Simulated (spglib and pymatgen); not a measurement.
Space group P4/nmm, origin choice 1 (No. 129); a = 4.439 Å, b = 4.439 Å, c = 9.944 Å, α = 90.00°, β = 90.00°, γ = 90.00°

```
atom  site  symmetry       x       y       z
----  ----  --------  ------  ------  ------
Tb      2c       4mm  0.0000  0.5000  0.2388
Ni      2a      -4m2  0.0000  0.0000  0.0000
Ni      2c       4mm  0.5000  0.0000  0.3763
Sb      2b      -4m2  0.5000  0.5000  0.5000
Sb      2c       4mm  0.5000  0.0000  0.1282
```

**Question.** Decompose the zone-centre vibrations into irreducible representations and say which are IR or Raman active.

**Answer.** Point group 4/mmm, 10 atoms in the primitive cell, 30 modes. Γ = 3A1g + 2B1g + 5Eg + 5A2u + 5Eu. Acoustic: A2u + Eu. IR active: 4A2u + 4Eu. Raman active: 3A1g + 2B1g + 5Eg. Silent: none. (Labels as in phonopy's character tables, standard setting.)

The structure is the DFT-relaxed one (GGA, GGA+U or r2SCAN) of Materials Project entry mp-1086656. Analysis: spglib and pymatgen, 0.01 Å.
